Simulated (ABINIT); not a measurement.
**A self-consistent single point of Nb (Im-3m, 1 atom in the cell) with ABINIT**

Method: PBE, norm-conserving pseudopotentials (PseudoDojo nc-sr-05 PBE standard) (plane waves; ABINIT 10.0.3).

The input file:

```
# Nb, PseudoDojo nc-sr-05 PBE standard
pp_dirpath "./"
pseudos "Nb.upf"
acell 5.4276208281 5.4276208281 5.4276208281
rprim
        -0.5773502692    0.5773502692    0.5773502692
         0.5773502692   -0.5773502692    0.5773502692
         0.5773502692    0.5773502692   -0.5773502692
natom 1
ntypat 1
znucl 41
typat 1
xcart    0.0000000000    0.0000000000    0.0000000000
ecut 41
occopt 3
tsmear 0.00367493
nband 12
kptopt 1
ngkpt 8 8 8
nshiftk 1
shiftk 0 0 0
nstep 60
tolvrs 1.0e-10
prtwf 0
prtden 0
enunit 1
```

The program printed (abridged):

```
 Symmetries : space group Im -3 m (#229); Bravais cI (body-center cubic)

 -outvars: echo values of preprocessed input variables --------
            acell      5.4276208281E+00  5.4276208281E+00  5.4276208281E+00 Bohr
             ecut      4.10000000E+01 Hartree
           enunit           1
              ixc     -101130
         kptrlatt        8    0    0      0    8    0      0    0    8
          kptrlen      4.34209666E+01
            natom           1
            nband          12
            ngfft          32      32      32
             nkpt          29
            nstep          60
             nsym          48
           ntypat           1
           occopt           3
            rprim     -5.7735026920E-01  5.7735026920E-01  5.7735026920E-01
                       5.7735026920E-01 -5.7735026920E-01  5.7735026920E-01
                       5.7735026920E-01  5.7735026920E-01 -5.7735026920E-01
          spgroup         229
           tolvrs      1.00000000E-10
           tsmear      3.67493000E-03 Hartree
            typat      1
            znucl       41.00000

== DATASET  1 ==================================================================

 Real(R)+Recip(G) space primitive vectors, cartesian coordinates (Bohr,Bohr^-1):
 R(1)= -3.1336383  3.1336383  3.1336383  G(1)=  0.0000000  0.1595589  0.1595589
 R(2)=  3.1336383 -3.1336383  3.1336383  G(2)=  0.1595589  0.0000000  0.1595589
 R(3)=  3.1336383  3.1336383 -3.1336383  G(3)=  0.1595589  0.1595589  0.0000000
 Unit cell volume ucvol=  1.2308542E+02 bohr^3
 Angles (23,13,12)=  1.09471221E+02  1.09471221E+02  1.09471221E+02 degrees

 getcut: wavevector=  0.0000  0.0000  0.0000  ngfft=  32  32  32
         ecut(hartree)=     41.000   => boxcut(ratio)=   2.04742

12 -101130 2 -1 1680                          pspcod,pspxc,lmax,lloc,mmax
     nproj     2     2     2

   2.04165806E+02                                ecore*ucvol(ha*bohr**3)

_setup2: Arith. and geom. avg. npw (full set) are    1543.463    1543.445

--- !BeginCycle
solver: {iscf: 7, nstep: 60, nline: 4, wfoptalg: 0, }
tolerances: {tolvrs: 1.00E-10, }
...

     iter   Etot(hartree)      deltaE(h)  residm     vres2
 ETOT  1  -62.250958964608    -6.225E+01 1.369E-01 8.385E+01
 ETOT  2  -62.285609042986    -3.465E-02 5.346E-03 1.161E+01
 ETOT  3  -62.287800732550    -2.192E-03 3.606E-03 2.495E-03
 ETOT  4  -62.287801778253    -1.046E-06 4.249E-04 5.420E-05
 ETOT  5  -62.287801787006    -8.752E-09 2.292E-04 5.158E-07
 ETOT  6  -62.287801787085    -7.934E-11 7.756E-05 2.219E-10
 ETOT  7  -62.287801787085     3.340E-13 1.160E-04 3.272E-12

 At SCF step    7       vres2   =  3.27E-12 < tolvrs=  1.00E-10 =>converged.

 Cartesian components of stress tensor (hartree/bohr^3)
  sigma(1 1)=  1.60365805E-05  sigma(3 2)=  0.00000000E+00
  sigma(2 2)=  1.60365805E-05  sigma(3 1)=  0.00000000E+00
  sigma(3 3)=  1.60365805E-05  sigma(2 1)=  0.00000000E+00

 ----iterations are completed or convergence reached----

 reduced coordinates (array xred) for    1 atoms
       0.000000000000      0.000000000000      0.000000000000
 cartesian forces (eV/Angstrom) at end:
    1     -0.00000000000000    -0.00000000000000    -0.00000000000000
 frms,max,avg= 0.0000000E+00 0.0000000E+00   0.000E+00  0.000E+00  0.000E+00 e/A
 length scales=  5.427620828100  5.427620828100  5.427620828100 bohr
              =  2.872173239099  2.872173239099  2.872173239099 angstroms
 Fermi (or HOMO) energy (eV) =  14.18958   Average Vxc (eV)= -12.79658
 Eigenvalues (   eV  ) for nkpt=  29  k points:
 kpt#   1, nband= 12, wtk=  0.00195, kpt=  0.0000  0.0000  0.0000 (reduced coord)
 -40.12601  -15.46715  -15.46715  -15.46715    8.36477   14.61396   14.61396   14.61396
  17.47847   17.47847   28.51556   28.51556
 prteigrs : prtvol=0 or 1, do not print more k-points.

--- !EnergyTerms
comment             : Components of total free energy in Hartree
kinetic             :  1.81560351923414E+01
hartree             :  7.52218503734848E+00
xc                  : -1.30610988534049E+01
Ewald energy        : -4.90668023089781E+01
psp_core            :  1.65873266464625E+00
local_psp           : -3.52543852037310E+01
non_local_psp       :  7.75913517382308E+00
internal            : -6.22861982979547E+01
'-kT*entropy'       : -1.60348913005348E-03
total_energy        : -6.22878017870847E+01
total_energy_eV     : -1.69493728422396E+03
band_energy         : -4.17006210120838E+00
...

-Cartesian components of stress tensor (GPa)         [Pressure= -4.7181E-01 GPa]
- sigma(1 1)=  4.71812407E-01  sigma(3 2)=  0.00000000E+00
- sigma(2 2)=  4.71812407E-01  sigma(3 1)=  0.00000000E+00
- sigma(3 3)=  4.71812407E-01  sigma(2 1)=  0.00000000E+00

 Calculation completed.
```

The run converged in 7 iterations.

The starting cell has typed, rounded lattice constants, without a prior relaxation at this level. Its lattice was rescaled by up to half a per cent. Spin polarisation is off.
